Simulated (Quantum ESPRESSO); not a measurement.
K2NaScBr6, space group Fm-3m (No. 225):

```xyz
10
Lattice="0.0000 5.5443 5.5443 5.5443 0.0000 5.5443 5.5443 5.5443 0.0000" Properties=species:S:1:pos:R:3 pbc="T T T"
K      8.3165     8.3165     8.3165
K      2.7722     2.7722     2.7722
Na     5.5443     5.5443     5.5443
Sc     0.0000     0.0000     0.0000
Br     2.6517     5.5443     5.5443
Br     8.4369     5.5443     5.5443
Br     5.5443     2.6517     5.5443
Br     5.5443     8.4369     5.5443
Br     5.5443     5.5443     2.6517
Br     5.5443     5.5443     8.4369
```
The cell comes from the Materials Project (a computed structure). It is K2NaScBr6 in Fm-3m; whether this form has been observed was not checked. Stability against distortions was not tested. The run has no spin polarisation.

```json
[
 {"site": "K", "Wyckoff letter": "c", "site symmetry": "-43m"},
 {"site": "Na", "Wyckoff letter": "b", "site symmetry": "m-3m"},
 {"site": "Sc", "Wyckoff letter": "a", "site symmetry": "m-3m"},
 {"site": "Br", "Wyckoff letter": "e", "site symmetry": "4mm"}
]
```

Cores are frozen. Against all-electron runs on small test molecules, this scheme's |Vzz| missed by −5 % on Br.

Task: Where does symmetry force the field gradient to vanish or to be axial, and what does PBE PAW (JTH datasets; density from pw.x of a modified build of Quantum ESPRESSO, gradients reconstructed from it by a script) give?

Result: 
| site | by symmetry | Vzz (a.u.) | η_Q |
|---|---|---|---|
| K | vanishes (cubic site) | 0 | – |
| Na | vanishes (cubic site) | 0 | – |
| Sc | vanishes (cubic site) | 0 | – |
| Br | axial, η = 0 (an axis of order 3 or more) | 1.278 | 0.00 |
